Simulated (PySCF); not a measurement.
Gas-phase reaction: 2 Si2H6 + 2 C2H2 (acetylene) + C4H8 (trans-2-butene) ⇌ 4 vinylsilane

Energies from PySCF, thermal terms from the rigid-rotor harmonic-oscillator model, ideal gas at 1 bar. † marks an energy on the PBE0/def2-TZVP geometry and frequencies; other levels use their own. MP2 freezes the core. 6-31G* has spherical d functions here. All species are closed-shell singlets. B3LYP is the form with VWN-RPA correlation. MP2 isn't extrapolated to the basis-set limit; its ΔH°(298 K) is -206.8 kJ in def2-SVP and -221.3 kJ in def2-TZVPP. The harmonic model lacks anharmonicity and excited electronic states, which grow with temperature; levels with a mode under 35 cm⁻¹ are left out. Internal rotation in Si2H6, C4H8 (trans-2-butene), vinylsilane is treated as a harmonic vibration of one conformer, which makes the entropy rough.

```csv
level,"ΔE electronic, kJ","ΔH°(298 K), kJ","ΔS°(298 K), J/K","ΔG°(1200 K), kJ"
B3LYP/6-31G*,-248,-234,-99,-104
BLYP/def2-TZVP†,-221,-208,-95,-84
M06-2X/def2-TZVP†,-243,-230,-95,-106
MP2/def2-SVP†,-220,-207,-95,-83
PBE/def2-SVP,-233,-222,-94,-101
PBE0/def2-QZVP†,-243,-230,-95,-106
```
ΔH° is lowest at B3LYP/6-31G* and highest at MP2/def2-SVP†. No reference value is set beside these.
